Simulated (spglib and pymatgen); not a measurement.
Space group Pnma (No. 62); a = 8.117 Å, b = 12.382 Å, c = 14.611 Å, α = 90.00°, β = 90.00°, γ = 90.00°

| atom | site | symmetry | x | y | z |
|---|---|---|---|---|---|
| Rb | 8d | 1 | 0.2096 | 0.5132 | 0.3606 |
| Pd | 4c | .m. | 0.2349 | 0.7500 | 0.0991 |
| I | 4c | .m. | 0.4483 | 0.2500 | 0.4148 |
| I | 4c | .m. | 0.4902 | 0.2500 | 0.2196 |
| I | 4c | .m. | 0.0204 | 0.7500 | 0.4946 |
| I | 4c | .m. | 0.0258 | 0.2500 | 0.7933 |
| I | 8d | 1 | 0.2347 | 0.5349 | 0.1056 |

**Question.** Generate every atomic position in the conventional cell.

**Answer.** 36 atoms, in fractional coordinates:

```json
[
 {"atom": "Rb", "x": "0.2096", "y": "0.5132", "z": "0.3606"},
 {"atom": "Rb", "x": "0.2096", "y": "0.9868", "z": "0.3606"},
 {"atom": "Rb", "x": "0.2904", "y": "0.0132", "z": "0.8606"},
 {"atom": "Rb", "x": "0.2904", "y": "0.4868", "z": "0.8606"},
 {"atom": "Rb", "x": "0.7096", "y": "0.5132", "z": "0.1394"},
 {"atom": "Rb", "x": "0.7096", "y": "0.9868", "z": "0.1394"},
 {"atom": "Rb", "x": "0.7904", "y": "0.0132", "z": "0.6394"},
 {"atom": "Rb", "x": "0.7904", "y": "0.4868", "z": "0.6394"},
 {"atom": "Pd", "x": "0.2349", "y": "0.7500", "z": "0.0991"},
 {"atom": "Pd", "x": "0.2651", "y": "0.2500", "z": "0.5991"},
 {"atom": "Pd", "x": "0.7349", "y": "0.7500", "z": "0.4009"},
 {"atom": "Pd", "x": "0.7651", "y": "0.2500", "z": "0.9009"},
 {"atom": "I", "x": "0.0517", "y": "0.7500", "z": "0.9148"},
 {"atom": "I", "x": "0.4483", "y": "0.2500", "z": "0.4148"},
 {"atom": "I", "x": "0.5517", "y": "0.7500", "z": "0.5852"},
 {"atom": "I", "x": "0.9483", "y": "0.2500", "z": "0.0852"},
 {"atom": "I", "x": "0.0098", "y": "0.7500", "z": "0.7196"},
 {"atom": "I", "x": "0.4902", "y": "0.2500", "z": "0.2196"},
 {"atom": "I", "x": "0.5098", "y": "0.7500", "z": "0.7804"},
 {"atom": "I", "x": "0.9902", "y": "0.2500", "z": "0.2804"},
 {"atom": "I", "x": "0.0204", "y": "0.7500", "z": "0.4946"},
 {"atom": "I", "x": "0.4796", "y": "0.2500", "z": "0.9946"},
 {"atom": "I", "x": "0.5204", "y": "0.7500", "z": "0.0054"},
 {"atom": "I", "x": "0.9796", "y": "0.2500", "z": "0.5054"},
 {"atom": "I", "x": "0.0258", "y": "0.2500", "z": "0.7933"},
 {"atom": "I", "x": "0.4742", "y": "0.7500", "z": "0.2933"},
 {"atom": "I", "x": "0.5258", "y": "0.2500", "z": "0.7067"},
 {"atom": "I", "x": "0.9742", "y": "0.7500", "z": "0.2067"},
 {"atom": "I", "x": "0.2347", "y": "0.5349", "z": "0.1056"},
 {"atom": "I", "x": "0.2347", "y": "0.9651", "z": "0.1056"},
 {"atom": "I", "x": "0.2653", "y": "0.0349", "z": "0.6056"},
 {"atom": "I", "x": "0.2653", "y": "0.4651", "z": "0.6056"},
 {"atom": "I", "x": "0.7347", "y": "0.5349", "z": "0.3944"},
 {"atom": "I", "x": "0.7347", "y": "0.9651", "z": "0.3944"},
 {"atom": "I", "x": "0.7653", "y": "0.0349", "z": "0.8944"},
 {"atom": "I", "x": "0.7653", "y": "0.4651", "z": "0.8944"}
]
```

The structure is the DFT-relaxed one (GGA, GGA+U or r2SCAN) of Materials Project entry mp-29936. (spglib and pymatgen; tolerance 0.01 Å.)
